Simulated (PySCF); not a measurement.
Lowest empty level (eV) of eight silicon and germanium compounds: PBE beside HF, computed with PySCF for isolated molecules in the bases named; differences from unrounded values. The eight are the first of their class met in an unordered collection, after screening for sound electronic states; none was chosen by its value. Each molecule has one DFT geometry for both levels.

```
molecule                                             basis    HF    PBE  difference
----------------------------------------------  ----------  ----  -----  ----------
CH10O2Si3, SMILES C[Si@@H](O)[Si@H](O)[SiH3]     def2-TZVP  2.20  -1.79       -3.99
C2H7NSi2, SMILES [Si@@H]1(N)C=C[SiH2]1           def2-TZVP  2.92  -1.63       -4.55
C₄H₁₁NSi, SMILES C(/C)(=C\[SiH3])CN              def2-TZVP  3.20  -1.17       -4.36
C₃H₆FNSi, SMILES F[C@@H]1CN=C1[SiH3]             def2-TZVP  2.63  -2.43       -5.06
Se(Cl)(GeH3) (ClGeH₃Se), SMILES [Se]([GeH3])Cl  def2-TZVPD  0.71    [?]         [?]
C₂H₉NSi₃, SMILES C1[SiH2][SiH2]N=C1[SiH3]        def2-TZVP  2.61    [?]         [?]
C3H8Ge, SMILES C=[CH][GeH2][CH3]                 def2-TZVP  3.52  -1.24       -4.76
C₃H₆O₂Si, SMILES C[C@H]1O[SiH2]C1=O              def2-TZVP  2.36    [?]         [?]
```

Q: What belongs in the gaps? (The exact figures need the calculation; the answer reports its results.)

A: 
- C₂H₉NSi₃, SMILES C1[SiH2][SiH2]N=C1[SiH3], PBE: -2.26
- C₂H₉NSi₃, SMILES C1[SiH2][SiH2]N=C1[SiH3], difference: -4.88
- Se(Cl)(GeH3) (ClGeH₃Se), SMILES [Se]([GeH3])Cl, PBE: -3.57
- Se(Cl)(GeH3) (ClGeH₃Se), SMILES [Se]([GeH3])Cl, difference: -4.28
- C₃H₆O₂Si, SMILES C[C@H]1O[SiH2]C1=O, PBE: -2.75
- C₃H₆O₂Si, SMILES C[C@H]1O[SiH2]C1=O, difference: -5.12

PBE lies below HF in 8 and above it in 0 of the eight; the mean signed difference is -4.62 and the largest -5.12 eV.
